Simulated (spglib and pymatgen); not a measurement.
DyInCu: one structure

The cell below is in an arbitrary setting: basis, origin, orientation and order of atoms are not standard.

```
CELL_PARAMETERS angstrom
      1.95349    -6.25521     3.47897
      3.55764     0.20807    -1.62355
      1.10903     6.56606     3.27169
ATOMIC_POSITIONS crystal
  Cu 0.73985 0.10089 0.60935
  Cu 0.40652 0.60089 0.94268
  Cu 0.07319 0.10089 0.27601
  Dy 0.99599 0.60089 0.94268
  Dy 0.40652 0.60089 0.53215
  Dy 0.81705 0.60089 0.35321
  In 0.40652 0.10089 0.19632
  In 0.66016 0.10089 0.94268
  In 0.15288 0.10089 0.68904
```

**Question.** Find the space group, the conventional cell and the occupied Wyckoff positions.

**Answer.** Hexagonal, point group -6m2, Pearson symbol hP9; the primitive cell holds 9 atoms. Sites, in one of the equivalent choices of origin:

Space group P-62m (No. 189); a = b = 7.4194 Å, c = 3.9161 Å, α = β = 90.00°, γ = 120.00°

| atom | site | symmetry | x | y | z |
|---|---|---|---|---|---|
| Dy | 3g | m2m | 0.5895 | 0.5895 | 0.5000 |
| In | 3f | m2m | 0.2536 | 0.2536 | 0.0000 |
| Cu | 1b | -62m | 0.0000 | 0.0000 | 0.5000 |
| Cu | 2c | -6.. | 0.3333 | 0.6667 | 0.0000 |

The structure is the DFT-relaxed one (GGA, GGA+U or r2SCAN) of Materials Project entry mp-1080594. (spglib and pymatgen; tolerance 0.01 Å.)
